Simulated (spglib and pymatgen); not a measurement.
SeO₂: one structure

Here is the system:

```yaml
crystal:
  lattice:
    - [8.67629, 0.00000, 0.00000]
    - [0.00000, 8.77265, 0.00000]
    - [0.00000, 0.00000, 5.20779]
  atoms:
    - { symbol: Se, position: [0.78124, 0.86436, 0.00000] }
    - { symbol: Se, position: [0.21876, 0.13564, 0.00000] }
    - { symbol: Se, position: [0.28124, 0.63564, 0.00000] }
    - { symbol: Se, position: [0.71876, 0.36436, 0.00000] }
    - { symbol: Se, position: [0.87732, 0.21332, 0.50000] }
    - { symbol: Se, position: [0.12268, 0.78668, 0.50000] }
    - { symbol: Se, position: [0.37732, 0.28668, 0.50000] }
    - { symbol: Se, position: [0.62268, 0.71332, 0.50000] }
    - { symbol: O, position: [0.06515, 0.18286, 0.50000] }
    - { symbol: O, position: [0.93485, 0.81714, 0.50000] }
    - { symbol: O, position: [0.56515, 0.31714, 0.50000] }
    - { symbol: O, position: [0.43485, 0.68286, 0.50000] }
    - { symbol: O, position: [0.67913, 0.54768, 0.00000] }
    - { symbol: O, position: [0.32087, 0.45232, 0.00000] }
    - { symbol: O, position: [0.17913, 0.95232, 0.00000] }
    - { symbol: O, position: [0.82087, 0.04768, 0.00000] }
    - { symbol: O, position: [0.86985, 0.36053, 0.24976] }
    - { symbol: O, position: [0.13015, 0.63947, 0.75024] }
    - { symbol: O, position: [0.13015, 0.63947, 0.24976] }
    - { symbol: O, position: [0.86985, 0.36053, 0.75024] }
    - { symbol: O, position: [0.36985, 0.13947, 0.75024] }
    - { symbol: O, position: [0.63015, 0.86053, 0.24976] }
    - { symbol: O, position: [0.63015, 0.86053, 0.75024] }
    - { symbol: O, position: [0.36985, 0.13947, 0.24976] }
```

Q: What is the symmetry of this crystal? Give space group, standard cell and sites.

A: Orthorhombic, point group mmm, Pearson symbol oP24; the primitive cell holds 24 atoms. Sites, in one of the equivalent choices of origin:

Space group Pbam (No. 55); a = 8.676 Å, b = 8.773 Å, c = 5.208 Å, α = β = γ = 90.00°

| atom | site | symmetry | x | y | z |
|---|---|---|---|---|---|
| Se | 4g | ..m | 0.2188 | 0.1356 | 0.0000 |
| Se | 4h | ..m | 0.3773 | 0.2867 | 0.5000 |
| O | 4h | ..m | 0.0651 | 0.1829 | 0.5000 |
| O | 4g | ..m | 0.3209 | 0.4523 | 0.0000 |
| O | 8i | 1 | 0.3699 | 0.1395 | 0.2498 |

Coordinates from mp-638005 of the Materials Project (computed, not measured). (spglib and pymatgen; tolerance 0.01 Å.)
